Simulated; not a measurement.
Checking a run of the unnamed code on TlNiCl3 (P6_3/mmc, 10 atoms in the cell). The aim is a self-consistent single point with DFT, PBEsol, plane waves, default PAW files made with PBE.

Input as run:

Input for the unnamed code:
```yaml
# TlNiCl3
crystal:
  lattice:
    - [6.86076000, 0.00000000, 0.00000000]
    - [-3.43038000, 5.94159200, 0.00000000]
    - [0.00000000, 0.00000000, 5.86128000]
  atoms:
    - { symbol: Tl, position: [0.66666700, 0.33333300, 0.25000000] }
    - { symbol: Tl, position: [0.33333300, 0.66666700, 0.75000000] }
    - { symbol: Ni, position: [0.00000000, 0.00000000, 0.50000000], spin: 2.0 }
    - { symbol: Ni, position: [0.00000000, 0.00000000, 0.00000000], spin: 2.0 }
    - { symbol: Cl, position: [0.31915000, 0.15957500, 0.75000000] }
    - { symbol: Cl, position: [0.68085000, 0.84042500, 0.25000000] }
    - { symbol: Cl, position: [0.15957500, 0.31915000, 0.25000000] }
    - { symbol: Cl, position: [0.84042500, 0.68085000, 0.75000000] }
    - { symbol: Cl, position: [0.84042500, 0.15957500, 0.75000000] }
    - { symbol: Cl, position: [0.15957500, 0.84042500, 0.25000000] }
basis:
  ecutrho_ratio: 1
kpoints:
  mp_grid: { grid: [5, 5, 5] }
hamiltonian:
  xc: pbesol
  pseudopotentials: { kind: paw }
magnetization:
  spin_polarized: true
scf:
  occupations: { method: gaussian, width: 0.0015 Ry }
output:
  forces: true
  eigenvalues: true
  stress: true
```

Output (repeated stretches shortened):

```
   [... lines left out ...]
Symmetry: 24 space group operations
Space group: P63/mmc (ITA 194), of the structure as read, at distance tolerance 6.2e-5 Å
Magnetic group: BNS 194.263 (UNI 1493), of the structure as read, at distance tolerance 6.2e-5 Å
k-points: 15 of 125
PAW frozen core: Tl, regenerated for the run's functional, and the local potential with it
PAW frozen core: Ni, regenerated for the run's functional, and the local potential with it
PAW frozen core: Cl, regenerated for the run's functional, and the local potential with it
Initial density: superposition of atomic densities (chi_scale 0.1, normalization cell, long waves kept (reshape's long-wave potential 0.03 eV rms))
Starting moments: Σ|m| = 4 μB on 2 of 10 sites
Initial wavefunctions: pseudopotential atomic-orbital guess
Eigensolver: davidson
Functional: x = pbesol(κ = 0.804, μ = 0.12345679012345678), c = pbesol(β = 0.046)
SCF iter   1: F=—  HF=-40578.141105 eV  |F-HF|=—  |Δ(HF+E_count)|=         —  Δρ=1.16e-1 (↑2.83e-2 ↓1.16e-1)  dr2=4.81e1  dr2_m=4.87e0  M=2.895 μB ∫|m|=3.401 μB  β_m=0.30  ethr=3.10e-3  ⟨swp⟩=7.4  Hψ=7668  notcnv=0  defer=4
Mixer restart at iter 1: flushing history
all-band conjugate gradients solve this SCF's bands
preconditioner: auto → Kerker (q_TF=auto, 2.375 Å⁻¹)
   [... lines left out ...]
SCF iter  11: F=—  HF=-40576.837448 eV  |F-HF|=—  |Δ(HF+E_count)|=   2.16e-6  Δρ=2.94e-6 (↑2.94e-6 ↓2.58e-6)  dr2=3.93e-8  dr2_m=4.14e-9  M=4.000 μB ∫|m|=5.291 μB  β_m=0.95  ethr=1.24e-9  ⟨swp⟩=2.0  Hψ=3270  notcnv=0  defer=223
SCF iter  12: F=-40576.837448 eV  HF=-40576.837448 eV  |F-HF|=2.01e-9  |Δ(HF+E_count)|=   1.35e-7  Δρ=1.18e-6 (↑5.49e-7 ↓1.18e-6)  dr2=6.73e-9  dr2_m=5.00e-10  M=4.000 μB ∫|m|=5.291 μB  ethr=3.78e-11  ⟨swp⟩=10.9  Hψ=9610  notcnv=0
SCF 1 converged in 12 iterations: F = -40576.837448 eV  dr2 = 6.73e-9
Magnetization: 4.0000 μB (54.0000 up, 50.0000 down)
Absolute magnetization: 5.2894 μB (∫|ρ↑−ρ↓|, with the PAW one-centre terms)
Spin contamination: 0.0066 ħ² per cell (⟨S²⟩ above its minimum at these occupations)
Per-site moments (μB) at R_I (Å): [(0.011780527361904903, 1.4154586185036149), (0.011780527361904677, 1.4154586185036149), (1.4768109188267673, 0.9885346693415159), (1.476810918826767, 0.9885346693415159), (0.1434183758483001, 0.9885346693415159), [...]
Free energy (F): -40576.837448 eV
Internal energy: -40576.837448 eV  (E = F + TS)
E sigma→0 (E₀):  -40576.837448 eV
Fermi energy:    5.646198 eV
--- Forces (eV/Å), atoms counted from 1 ---
   [... lines left out ...]
  P = ⅓ Tr σ = 5.7861 GPa (57.861 kbar)
  The stress holds the Pulay correction, which leaves out the density cutoff's part. Without it, at fixed plane waves, as pw.x and ABINIT print it …
settings of this run that can trade accuracy for cost: basis.ecutrho_ratio < 4. Do not mix this run's numbers with those of runs without the same settings …
```

Problem. Can these results be used? Check the input.

Solution. The run is not sound. The fault is a density cutoff or grid that is too coarse. The charge density holds wave vectors up to twice those of the orbitals (four times the energy cutoff), and augmentation charges need more still. To fix it, restore the density cutoff. The run converged in 12 iterations without an error; against the sound input the free energy goes down by 340 meV/atom, the pressure goes from -2.12 to 5.79 GPa, the largest force goes from 0.310 to 0.254 eV/Å, the gap on the mesh goes from 0.743 to 0.776 eV and the size of the net moment stays at 0.40 μB/atom. The full log also holds (shortened here): “WARN basis.ecutrho_ratio = 1 (ecutrho = 420 eV) is below the records' recommended cutoff”. At a fixed set of plane waves, without the program's Pulay estimate, the pressure is 5.68 GPa against -2.14 GPa.

The sound input it was made from differs as follows (other fixes are possible):
```diff
-basis:
-  ecutrho_ratio: 1
```

With that input, the run converged in 12 iterations: free energy E − TS (on the zero of these files) -40573.4378 eV; top of the valence band (on the code's own zero) 5.25 eV; gap on the k-point mesh 0.74 eV; pressure -2.12 GPa; largest force (vector length) 0.310 eV/Å (DFT, PBEsol, plane waves, default PAW files made with PBE).

On the sound input: the starting cell comes from a database of computed structures (which also holds hypothetical and non-ambient phases and stackings), without a prior relaxation at this level. Spin-orbit coupling is off. The magnetic order is the one reached from the typed start; others were not searched systematically. The unnamed code's pressure includes its estimate of the finite-basis (Pulay) stress.
